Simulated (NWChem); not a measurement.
# C3H5FSi; SMILES C=C=C[SiH2]F

```xyz
10

C     -0.4052     2.7474     0.3110
C     -0.0170     1.6240    -0.2324
C      0.3731     0.4804    -0.7437
Si     0.4059    -1.0570     0.3032
F     -0.7557    -2.0873    -0.1567
H      0.3006     3.4140     0.8011
H     -1.4477     3.0564     0.2867
H      0.6838     0.4459    -1.7902
H      0.1734    -0.6781     1.7178
H      1.7030    -1.7641     0.1409
```
Atoms are numbered in this order, from 1.

Computed with NWChem. Geometry: optimised at B3LYP/6-31G* (spherical d). Vertical excitations in the gas phase; the lowest state need not have the same character in each row.

For level B3LYP/def2-SVP, full TDDFT:

lowest excitation, singlet (eV): 5.24
lowest state with f > 0.02, singlet (eV): 6.75
oscillator strength of that bright state: 0.067
lowest triplet (eV): 4.19
orbital gap (eV): 6.67

**Question.** Estimate the same quantities for level PBE/def2-SVP, full TDDFT.

**Answer.** 
- lowest excitation, singlet (eV) = 5.07
- lowest state with f > 0.02, singlet (eV) = 6.34
- oscillator strength of that bright state = 0.041
- lowest triplet (eV) = 4.31
- orbital gap (eV) = 4.94
